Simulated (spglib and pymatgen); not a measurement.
Space group Pm (No. 6); a = 5.765 Å, b = 3.683 Å, c = 6.920 Å, α = γ = 90.00°, β = 90.31°

```csv
atom,site,symmetry,x,y,z
Mn,1a,m,0.5355,0.0000,0.3128
Mn,1a,m,0.0220,0.0000,0.1803
Mn,1b,m,0.4783,0.5000,0.6908
Mn,1b,m,0.9739,0.5000,0.8162
Co,1a,m,0.6581,0.0000,0.9388
Co,1a,m,0.1528,0.0000,0.5675
Co,1b,m,0.3430,0.5000,0.0541
Co,1b,m,0.8335,0.5000,0.4399
Si,1a,m,0.2672,0.0000,0.8779
Si,1a,m,0.7664,0.0000,0.6242
Si,1b,m,0.7326,0.5000,0.1197
Ge,1b,m,0.2366,0.5000,0.3779
```

Task: Describe the stacking of atomic layers parallel to (010) and the surface mesh of an ideal cut.

Result: Surface mesh 5.765 Å × 6.920 Å, angle 90.3°, area 39.90 Å². The stacking repeats (up to a lateral shift) every 3.683 Å. Layers (atoms within 0.1 Å grouped), per mesh:

```csv
layer,height (Å),atoms,gap to next (Å)
1,0.00,Co2 Mn2 Si2,1.84
2,1.84,Co2 Ge Mn2 Si,1.84
```

Coordinates from mp-1222104 of the Materials Project (computed, not measured). Analysis: spglib and pymatgen, 0.01 Å.
